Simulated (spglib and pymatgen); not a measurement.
EuInPt in Pnma

Space group Pnma (No. 62); a = 7.432 Å, b = 4.483 Å, c = 8.470 Å, α = β = γ = 90.00°

```tsv
atom	site	symmetry	x	y	z
Eu	4c	.m.	0.0329	0.2500	0.6788
In	4c	.m.	0.1463	0.2500	0.0650
Pt	4c	.m.	0.2695	0.2500	0.3779
```

**Question.** Decompose the zone-centre vibrations into irreducible representations and say which are IR or Raman active.

**Answer.** Point group mmm, 12 atoms in the primitive cell, 36 modes. Γ = 6Ag + 3B1g + 6B2g + 3B3g + 3Au + 6B1u + 3B2u + 6B3u. Acoustic: B1u + B2u + B3u. IR active: 5B1u + 2B2u + 5B3u. Raman active: 6Ag + 3B1g + 6B2g + 3B3g. Silent: 3Au. (Labels as in phonopy's character tables, standard setting.)

Coordinates from mp-21051 of the Materials Project (computed, not measured). Worked out with spglib and pymatgen to 0.01 Å.
